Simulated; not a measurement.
Consider the energy of the free Cu(111) sheet (cell A) over Cu (fcc, Fm-3m). Reaction: 2 Cu (fcc) → cell A. Negative: the products are lower in energy. The value is per atom of the right-hand side.

Cell A: a sheet of composition Cu2 laid out as a (111) plane of Cu (fcc, Fm-3m), 2 atoms, hexagonal cell of 2.57 Å (5.7 Å²), symmetry P-3m1, 2.1 Å thick under 16 Å of vacuum, in-plane vectors held at the crystal's; planes from bottom to top: Cu × 2; all atoms within 0.5 Å of the crystal's sites, so no reconstruction; a model cell; spin state with PBE: run without spin, k-point mesh 21×21×1.
```xyz
2
Lattice="2.5667 0.0000 0.0000 1.2833 2.2228 0.0000 0.0000 0.0000 18.0957" Properties=species:S:1:pos:R:3 pbc="T T T"
Cu     2.5667     1.4819     8.0166
Cu     0.0000     0.0000    10.0791
```

Reference: Cu (fcc, Fm-3m), 1 atom in the cell, a perfect crystal on lattice vectors that match the other cells'; spin state with PBE: run without spin, k-point mesh 21×21×22 on the run's own vectors.

Computed with an electronic-structure code (plane waves, PAW), the program's default PAW set, cutoff 420 eV, 500 eV for r2SCAN. The structures are at rest with PBE, within the held lattices; other levels are single points on them. Neutral cells; Fermi-Dirac smearing of at most 0.10 eV in the solids, energies taken to zero width. The lattices are those relaxed with PBE or held as stated, so at other levels the solids can be strained, which adds to the spread. A dispersion term (D3(BJ), or D4 for r2SCAN) was computed beside these levels and is taken off wherever the name lacks it. No zero-point or thermal terms. Cell A has symmetry P-3m1 and got no random move, so less symmetric positions, which may lie lower, weren't tried.

### Question
Predict the value from r2SCAN.

### Answer
561 meV/atom, for 2 Cu (fcc) → cell A.

### Question
List the value at the remaining levels and say how far they part.

### Answer
| Functional | value (meV/atom) | less r2SCAN |
|---|---|---|
| PBE | 471 | -90 |

The levels span 90 meV/atom, from PBE (471) to r2SCAN (561).

The program is a first-principles code.
